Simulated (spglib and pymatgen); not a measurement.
This cell was written in a non-standard basis with a shifted origin.

```
CELL_PARAMETERS angstrom
      6.11013     6.52196    -6.93682
     -0.71517     5.17569     4.23621
     -3.86575    -6.04244     9.36457
ATOMIC_POSITIONS crystal
  B  0.37113 0.49305 0.92624
  B  0.80443 0.83503 0.58426
  B  0.57857 0.22003 0.19926
  B  0.30555 0.99305 0.42624
  B  0.81307 0.47078 0.94851
  B  0.14527 0.87805 0.54124
  B  0.18829 0.33503 0.08426
  B  0.44609 0.57072 0.84857
  B  0.04155 0.74230 0.67699
  B  0.76141 0.37805 0.04124
  B  0.50361 0.14236 0.27693
  B  0.90815 0.97078 0.44851
  B  0.13663 0.24230 0.17699
  B  0.64415 0.72003 0.69926
  B  0.87445 0.64236 0.77693
  B  0.07525 0.07072 0.34857
  Lu 0.99789 0.98350 0.93579
  Lu 0.69789 0.48350 0.43579
  Lu 0.95181 0.72958 0.18971
  Lu 0.25181 0.22958 0.68971
  Ni 0.42980 0.48993 0.42936
  Ni 0.25312 0.98993 0.92936
  Ni 0.51990 0.22315 0.69614
  Ni 0.69658 0.72315 0.19614
```

Question: Determine the space group and list the independent atoms.

Answer: Orthorhombic, point group mmm, Pearson symbol oP24; the primitive cell holds 24 atoms. Sites, in one of the equivalent choices of origin:

Space group Pbam (No. 55); a = 5.838 Å, b = 11.313 Å, c = 3.341 Å, α = β = γ = 90.00°

```
atom  site  symmetry       x       y       z
----  ----  --------  ------  ------  ------
Lu      4h       ..m  0.1270  0.3500  0.5000
Ni      4h       ..m  0.1334  0.0883  0.5000
B       4g       ..m  0.3635  0.0328  0.0000
B       4g       ..m  0.4785  0.3081  0.0000
B       4g       ..m  0.2858  0.1854  0.0000
B       4g       ..m  0.3858  0.4525  0.0000
```

Coordinates from mp-865491 of the Materials Project (computed, not measured). By spglib and pymatgen, symprec 0.01 Å.
